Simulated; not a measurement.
**Quick settings and what they miss: Zn4TeO3 (P1, 8 atoms in the cell)**

Self-consistent single point.

```xyz
8
Lattice="3.3710 0.0000 0.0000 0.0000 3.6442 5.1796 0.0000 -3.6442 5.1796" Properties=species:S:1:pos:R:3 pbc="T T T"
Zn     0.0022     0.0237    10.3130
Zn     1.6923     1.5084     7.5991
Zn     1.6899    -1.4581     7.6067
Zn     0.0062    -0.0164     5.7304
Te     1.6981    -0.0281     3.7596
O      0.0199    -1.8261     6.4399
O     -0.0221     1.8004     6.4570
O      1.6555    -0.0039     9.0705
```

Level of theory: LDA (PW92), PAW files made with PBE (plane waves).

Base settings: basis.ecutwfc = 420 eV; kpoints.mp_grid.grid = 7 4 4; hamiltonian.xc = lda; hamiltonian.pseudopotentials = {kind: paw} (the program's default PAW files); scf.occupations.method = cold; scf.occupations.width = 0.272 eV.

Tight run (finer mesh or higher cutoff; not a proven limit): basis.ecutwfc: 420 eV → 590 eV; kpoints.mp_grid.grid: 7 4 4 → 10 6 6; scf.convergence.dr2_threshold: default (1e-07 eV) → 1e-09 eV. It gave Fermi level (on the code's own zero) 8.24 eV; pressure -8.30 GPa; largest force (vector length) 0.479 eV/Å.

Quick runs, as changes from the base:
- A: the base itself
- B: basis.ecutwfc: 420 eV → 295 eV; kpoints.mp_grid.grid: 7 4 4 → 4 4 4; scf.occupations.method: cold → fermi_dirac; scf.occupations.width: 0.272 eV → 0.2 eV; kpoints.mp_grid.shift: default → 0.5 0.5 0.5
- C: basis.ecutwfc: 420 eV → 250 eV; kpoints.mp_grid.grid: 7 4 4 → 3 3 3
- D: basis.ecutwfc: 420 eV → 250 eV; kpoints.mp_grid.grid: 7 4 4 → 1 1 1; hamiltonian.xc: lda → pbesol; scf.occupations.method: cold → fermi_dirac; scf.occupations.width: 0.272 eV → 0.2 eV; scf.convergence.dr2_threshold: default (1e-07 eV) → 0.0001 eV [PBEsol]…
- E: kpoints.mp_grid.grid: 7 4 4 → 4 4 4; hamiltonian.xc: lda → pbesol [PBEsol]

Energies are extrapolated to zero smearing width, which holds to low order in the width alone.

Dashes: energy of D, E, another energy zero.

† marks runs with another functional, U, potentials or spin treatment: their distance from the tight run is not a convergence error alone.

The count of work is k-points × plane waves × bands × iterations; it is no time. 

Pressures in the table are the program's without its Pulay estimate, at a fixed set of plane waves; the tight run's value above holds the estimate.

The starting cell comes from a database of computed structures (which also holds hypothetical and non-ambient phases and stackings), without a prior relaxation at this level. Its atoms were displaced at random from the sites of space group no. 38. In the base run, with a pressure of about -8 GPa the cell is away from its equilibrium volume at this level. The run gives no clean gap (levels at the Fermi energy touch, overlap or are partly filled at this smearing), which alone does not show that the compound is a metal.

```tsv
run	energy less tight (meV/atom)	pressure less tight (GPa)	largest miss in a force vector (eV/Å)	count of work / tight
A	0.6	-0.35	0.245	0.16
B	261.0	-16.60	0.106	0.039
C	1134.1	-67.31	0.347	0.012
D†	–	-50.79	2.550	0.00061
E†	–	3.20	0.254	0.097
```

Among the runs at the tight run's level, the energy misses run from 0.6 to 1134.1 meV/atom.

Left out of this page: 1 run of the series outside the window shown, repeating another row's setting, or not comparable.

Keys are those of the program.
